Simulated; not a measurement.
C2H3NO, SMILES `NC=C=O` (charge 0, multiplicity 1).

Cartesian coordinates (Å):
SMILES: NC=C=O
```xyz
7

N     -1.1511     0.0016    -0.0445
C      0.1698     0.5621    -0.0277
C      1.2370    -0.2050     0.0603
O      2.1573    -0.9106     0.1389
H     -1.3915    -0.4909     0.8049
H     -1.3281    -0.5910    -0.8441
H      0.3066     1.6339    -0.0877
```
Charge 0, multiplicity 1.

Frozen-core energies in 6-31g from the program at a geometry from B3LYP-D3(BJ)/def2-TZVP; the HF reference has <S^2> = 0.00 and the T1 diagnostic is 0.016.

```csv
level,energy (Ha),difference from CCSDT(Q) (mHa)
HF,-206.63505,441.70
MP2,-207.04493,31.81
CCSD,-207.06050,16.25
CCSD(T),-207.07444,2.30
CCSDT,-207.07509,1.65
CCSDT(Q),-207.07675,0.00
```
